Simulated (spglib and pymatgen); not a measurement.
Space group Fm-3m (No. 225); a = b = c = 11.5985 Å, α = β = γ = 90.00°

| atom | site | symmetry | x | y | z |
|---|---|---|---|---|---|
| Cs | 8c | -43m | 0.2500 | 0.2500 | 0.2500 |
| Rb | 4b | m-3m | 0.5000 | 0.5000 | 0.5000 |
| Sb | 4a | m-3m | 0.0000 | 0.0000 | 0.0000 |
| Cl | 24e | 4m.m | 0.0000 | 0.0000 | 0.2298 |

Task: Expand the sites to the full conventional cell.

Result: 40 atoms, in fractional coordinates:

```json
[
 {"atom": "Cs", "x": "0.2500", "y": "0.2500", "z": "0.2500"},
 {"atom": "Cs", "x": "0.2500", "y": "0.2500", "z": "0.7500"},
 {"atom": "Cs", "x": "0.2500", "y": "0.7500", "z": "0.2500"},
 {"atom": "Cs", "x": "0.2500", "y": "0.7500", "z": "0.7500"},
 {"atom": "Cs", "x": "0.7500", "y": "0.2500", "z": "0.2500"},
 {"atom": "Cs", "x": "0.7500", "y": "0.2500", "z": "0.7500"},
 {"atom": "Cs", "x": "0.7500", "y": "0.7500", "z": "0.2500"},
 {"atom": "Cs", "x": "0.7500", "y": "0.7500", "z": "0.7500"},
 {"atom": "Rb", "x": "0.0000", "y": "0.0000", "z": "0.5000"},
 {"atom": "Rb", "x": "0.0000", "y": "0.5000", "z": "0.0000"},
 {"atom": "Rb", "x": "0.5000", "y": "0.0000", "z": "0.0000"},
 {"atom": "Rb", "x": "0.5000", "y": "0.5000", "z": "0.5000"},
 {"atom": "Sb", "x": "0.0000", "y": "0.0000", "z": "0.0000"},
 {"atom": "Sb", "x": "0.0000", "y": "0.5000", "z": "0.5000"},
 {"atom": "Sb", "x": "0.5000", "y": "0.0000", "z": "0.5000"},
 {"atom": "Sb", "x": "0.5000", "y": "0.5000", "z": "0.0000"},
 {"atom": "Cl", "x": "0.0000", "y": "0.0000", "z": "0.2298"},
 {"atom": "Cl", "x": "0.0000", "y": "0.0000", "z": "0.7702"},
 {"atom": "Cl", "x": "0.0000", "y": "0.2298", "z": "0.0000"},
 {"atom": "Cl", "x": "0.0000", "y": "0.2702", "z": "0.5000"},
 {"atom": "Cl", "x": "0.0000", "y": "0.5000", "z": "0.2702"},
 {"atom": "Cl", "x": "0.0000", "y": "0.5000", "z": "0.7298"},
 {"atom": "Cl", "x": "0.0000", "y": "0.7298", "z": "0.5000"},
 {"atom": "Cl", "x": "0.0000", "y": "0.7702", "z": "0.0000"},
 {"atom": "Cl", "x": "0.2298", "y": "0.0000", "z": "0.0000"},
 {"atom": "Cl", "x": "0.2298", "y": "0.5000", "z": "0.5000"},
 {"atom": "Cl", "x": "0.2702", "y": "0.0000", "z": "0.5000"},
 {"atom": "Cl", "x": "0.2702", "y": "0.5000", "z": "0.0000"},
 {"atom": "Cl", "x": "0.5000", "y": "0.0000", "z": "0.2702"},
 {"atom": "Cl", "x": "0.5000", "y": "0.0000", "z": "0.7298"},
 {"atom": "Cl", "x": "0.5000", "y": "0.2298", "z": "0.5000"},
 {"atom": "Cl", "x": "0.5000", "y": "0.2702", "z": "0.0000"},
 {"atom": "Cl", "x": "0.5000", "y": "0.5000", "z": "0.2298"},
 {"atom": "Cl", "x": "0.5000", "y": "0.5000", "z": "0.7702"},
 {"atom": "Cl", "x": "0.5000", "y": "0.7298", "z": "0.0000"},
 {"atom": "Cl", "x": "0.5000", "y": "0.7702", "z": "0.5000"},
 {"atom": "Cl", "x": "0.7298", "y": "0.0000", "z": "0.5000"},
 {"atom": "Cl", "x": "0.7298", "y": "0.5000", "z": "0.0000"},
 {"atom": "Cl", "x": "0.7702", "y": "0.0000", "z": "0.0000"},
 {"atom": "Cl", "x": "0.7702", "y": "0.5000", "z": "0.5000"}
]
```

Coordinates from mp-1112122 of the Materials Project (computed, not measured). Analysis: spglib and pymatgen, 0.01 Å.
